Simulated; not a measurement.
# A self-consistent single point of KMgH3 (Pm-3m, 5 atoms in the cell) with the unnamed code

Method: LDA (PW92), PAW files made with PBE (plane waves; the unnamed code).

This input was run:

Input for the unnamed code:
```yaml
crystal:
  lattice:
    - [3.988100, 0.000000, 0.000000]
    - [0.000000, 3.988100, 0.000000]
    - [0.000000, 0.000000, 3.988100]
  atoms:
    - { symbol: K, position: [0.000000, 0.000000, 0.000000] }
    - { symbol: Mg, position: [0.500000, 0.500000, 0.500000] }
    - { symbol: H, position: [0.500000, 0.000000, 0.500000] }
    - { symbol: H, position: [0.000000, 0.500000, 0.500000] }
    - { symbol: H, position: [0.500000, 0.500000, 0.000000] }
kpoints:
  mp_grid:
    grid: [4, 4, 4]
hamiltonian:
  xc: lda
  pseudopotentials:
    paw: { folder: ./paw }
    kind: paw
scf:
  occupations:
    method: fixed
output:
  forces: true
  eigenvalues: true
  stress: true
```

Output, abridged:

```
WARN basis.ecutwfc = 420 eV, the default
WARN dft: RAYON_NUM_THREADS=1 ignored (pool sized by the plan → 1); use --threads N
Pseudopotentials: kind: paw
Pseudopotential: K, paw, valence charge 9
Pseudopotential: Mg, paw, valence charge 10
Pseudopotential: H, paw, valence charge 1
Crystal: 5 atoms, lattice volume = 63.430 Å³
Basis set: ecut = 420 eV, 1237 PW (Γ)
Bands: 16, of which v1, the nominal top of the filled ones, is band 11 counted from 1 (10 counted from 0)
Symmetry: 48 space group operations
Space group: Pm-3m (ITA 221), of the structure as read, at distance tolerance 4.0e-5 Å
k-points: 10 of 64
PAW frozen core: K, regenerated for the run's functional, and the local potential with it
PAW frozen core: Mg, regenerated for the run's functional, and the local potential with it
Initial density: superposition of atomic densities (chi_scale 0.1, normalization cell, long waves kept (reshape's long-wave potential 0.00 eV rms))
Initial wavefunctions: pseudopotential atomic-orbital guess
Eigensolver: davidson
Functional: x = slater, c = lda
SCF iter   1: F=—  HF=-3447.137809 eV  |F-HF|=—  |Δ(HF+E_count)|=         —  Δρ=5.69e-2  dr2=2.01e0  ethr=3.10e-3  ⟨swp⟩=4.6  Hψ=803  notcnv=0  defer=20
all-band conjugate gradients solve this SCF's bands
preconditioner: auto → Resta (q_TF=auto, 2.287 Å⁻¹)
SCF iter   2: F=—  HF=-3446.474871 eV  |F-HF|=—  |Δ(HF+E_count)|=   6.63e-1  Δρ=2.38e-2  dr2=4.12e-1  ethr=3.10e-3  ⟨swp⟩=2.0  Hψ=292  notcnv=0  defer=22
SCF iter   3: F=—  HF=-3446.313946 eV  |F-HF|=—  |Δ(HF+E_count)|=   1.61e-1  Δρ=3.25e-3  dr2=4.50e-3  ethr=1.87e-3  ⟨swp⟩=2.0  Hψ=206  notcnv=0  defer=24
SCF iter   4: F=—  HF=-3446.313825 eV  |F-HF|=—  |Δ(HF+E_count)|=   1.20e-4  Δρ=7.54e-4  dr2=1.90e-4  ethr=2.04e-5  ⟨swp⟩=2.2  Hψ=226  notcnv=0  defer=27
SCF iter   5: F=—  HF=-3446.313856 eV  |F-HF|=—  |Δ(HF+E_count)|=   3.01e-5  Δρ=5.56e-5  dr2=9.69e-7  ethr=8.62e-7  ⟨swp⟩=2.0  Hψ=262  notcnv=0  defer=26
SCF iter   6: F=—  HF=-3446.313859 eV  |F-HF|=—  |Δ(HF+E_count)|=   3.84e-6  Δρ=1.20e-5  dr2=6.46e-8  ethr=4.55e-10  ⟨swp⟩=10.4  Hψ=984  notcnv=0
SCF iter   7: F=-3446.313859 eV  HF=-3446.313859 eV  |F-HF|=4.50e-10  |Δ(HF+E_count)|=   2.64e-8  Δρ=1.62e-6  dr2=1.52e-9  ethr=2.93e-10  ⟨swp⟩=2.9  Hψ=539  notcnv=0
SCF 1 converged in 7 iterations: F = -3446.313859 eV  dr2 = 1.52e-9
SCF converged after 7 iterations
Free energy (F): -3446.313859 eV
Harris-Foulkes:  -3446.313859 eV  (|F-HF|=4.50e-10)
Internal energy: -3446.313859 eV  (E = F + TS)
E sigma→0 (E₀):  -3446.313859 eV
Fermi energy:    3.155675 eV
--- Per-component energies (eV) ---
  E_band       = -470.288737
  E_kinetic    = 364.444293
  E_local      = -2335.871842  (includes V_loc(G=0)·N_el)
  E_nonlocal   = 212.195721
  E_hartree    = 799.537888
  E_xc         = -186.194663
  E_vxc        = -233.012777  (∫ρ·V_xc dr)
  E_paw        = -1024.250397  (= ΣΔE_a)
  E_vpaw       = -77.116360  (= ΣTr[D̂ρ^β])
  E_aug_tail   = -0.003157  (compensation charges beyond the density's cutoff)
  E_ewald      = -1276.579682
  E_core_change = 0.407980  (= ΣΔE_core)
  E_smearing   = -0.000000  (= −TS)
  E_closure    = 0.000000  (closes the sum)
  Σ components = -3446.313859   (vs F -3446.313859, Δ=0.00e0)
--- Forces (eV/Å), atoms counted from 1 ---
  atom   1  K      0.00000000    -0.00000000     0.00000000
   [... zero for the other atoms too ...]
  max |Σ_I F_I| component: 3.39e-29 eV/Å
--- Stress (GPa, compression-positive) ---
       -2.082040       0.000000       0.000000
       -0.000000      -2.082040      -0.000000
        0.000000      -0.000000      -2.082040
  P = ⅓ Tr σ = -2.0820 GPa (-20.820 kbar)
  The stress holds the Pulay correction. Without it, at fixed plane waves, as pw.x and ABINIT print it: P = -2.1436 GPa
--- Band table (eV; the first three rows and the last of 10) ---
  k-point 0: bands = ["-70.4407", "-37.8672", "-37.8672", "-37.8672", "-25.5842", "-9.2420", "-9.2420", "-9.2420", "-2.5645", "2.6399", "2.6399", "8.7405", "8.7405", "8.7405", "11.0613", "11.0613"]
  k-point 1: bands = ["-70.4407", "-37.8681", "-37.8672", "-37.8672", "-25.5768", "-9.3900", "-9.2302", "-9.2302", "-1.9620", "1.6989", "2.8751", "8.5001", "8.5001", "9.2210", "9.7294", "11.6112"]
  k-point 2: bands = ["-70.4406", "-37.8690", "-37.8671", "-37.8671", "-25.5693", "-9.5295", "-9.2182", "-9.2182", "-0.8103", "0.2241", "3.1557", "8.2535", "8.2535", "8.6974", "10.6341", "11.8670"]
  k-point 9: bands = ["-70.4405", "-37.8688", "-37.8688", "-37.8688", "-25.5426", "-9.3992", "-9.3992", "-9.3992", "0.9466", "0.9466", "0.9466", "5.3017", "8.5934", "8.5934", "8.5934", "13.2478"]
```

The run converged in 7 iterations.

The starting cell comes from a database of computed structures (which also holds hypothetical and non-ambient phases and stackings), without a prior relaxation at this level. The unnamed code's pressure includes its estimate of the finite-basis (Pulay) stress.
